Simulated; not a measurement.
A set of cells, compared by their band gap.

Cell A: Cs2CaCl4 (I4/mmm), 7 atoms in the cell; this is a cell whose start was taken from, or built on, an entry of a structure database, and that this text hasn't matched to a measured one, k-point mesh 8×8×8 on the run's own vectors.
```
CELL_PARAMETERS angstrom
      0.00000    -5.44017     0.00000
      5.44017     0.00000     0.00000
     -2.72008     2.72008     8.72994
ATOMIC_POSITIONS crystal
  Cs 0.64404 0.64404 0.28808
  Cs 0.35596 0.35596 0.71192
  Ca 0.00000 0.00000 0.00000
  Cl 0.84293 0.84293 0.68587
  Cl 0.15707 0.15707 0.31413
  Cl 0.00000 0.50000 0.00000
  Cl 0.50000 0.00000 0.00000
```

Cell B: CsCaCl3 (cubic perovskite, Pm-3m), 5 atoms in the cell, k-point mesh 6×6×6 on the run's own vectors.
```xyz
5
Lattice="5.4645 0.0000 0.0000 0.0000 5.4645 0.0000 0.0000 0.0000 5.4645" Properties=species:S:1:pos:R:3 pbc="T T T"
Cs     0.0000     0.0000     0.0000
Ca     2.7322     2.7322     2.7322
Cl     0.0000     2.7322     2.7322
Cl     2.7322     2.7322     0.0000
Cl     2.7322     0.0000     2.7322
```

All numbers come from an electronic-structure code, plane waves with PAW, the program's default PAW set, cutoff 500 eV. The structures are at rest with PBE; other levels are single points on them. Neutral cells; Fermi-Dirac smearing of at most 0.05 eV in the solids, energies taken to zero width. The lattices are those relaxed with PBE, so at other levels the solids can be strained. Cells are local rest points, mostly with their start's symmetry. Spin-orbit coupling is left out. A dispersion term ran beside these levels; it doesn't touch the electrons. Gaps are highest filled to lowest empty Kohn-Sham level on the run's k-point mesh, states of defects and surfaces included; edges off the mesh make the true gap smaller, and under 0.08 eV counts as none; a gap is called direct where the least direct separation is within 0.02 eV of it.

Question: Give the band gap (eV) at the level r2SCAN, cell by cell.

Answer: 
```csv
system,r2SCAN
A,5.69 (indirect)
B,6.07 (indirect)
```

With r2SCAN the value of B exceeds that of A by 0.38 eV.
